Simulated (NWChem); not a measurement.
|  | SMILES | formula | geometry optimised at |
|---|---|---|---|
| A | [CH3][GeH3] | CH6Ge | PBE-D3(BJ)/def2-SVP |
| B | COC(=O)[SiH3] | C2H6O2Si | B3LYP/6-31G* (spherical d) |
| C | C=C(Br)Cl | C2H2BrCl | PBE0/def2-SVP |
| D | [OH2]->[Au][I] | AuH2OI | PBE0/def2-SVP |

### Question
Rank by vertical ionisation energy (ΔSCF), lowest first, as NWChem gives it at PBE/def2-SVP; def2 core potentials past Kr. Flexible species stand in one conformer each, which need not be the lowest.

### Answer
D (8.44 eV), C (9.31 eV), B (9.72 eV), A (10.99 eV)
